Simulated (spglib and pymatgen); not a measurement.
**Li2Mg in P6₃/mmc**

Space group P6₃/mmc (No. 194); a = 3.0783 Å, b = 3.0783 Å, c = 15.4339 Å, α = 90.00°, β = 90.00°, γ = 120.00°

```csv
atom,site,symmetry,x,y,z
Li,4f,3m.,0.3333,0.6667,0.0828
Mg,2d,-6m2,0.6667,0.3333,0.2500
```

Problem. Generate every atomic position in the conventional cell.

Solution. 6 atoms, in fractional coordinates:

```
atom       x       y       z
----  ------  ------  ------
Li    0.3333  0.6667  0.0828
Li    0.3333  0.6667  0.4172
Li    0.6667  0.3333  0.5828
Li    0.6667  0.3333  0.9172
Mg    0.3333  0.6667  0.7500
Mg    0.6667  0.3333  0.2500
```

Coordinates from mp-977207 of the Materials Project (computed, not measured). Analysis: spglib and pymatgen, 0.01 Å.
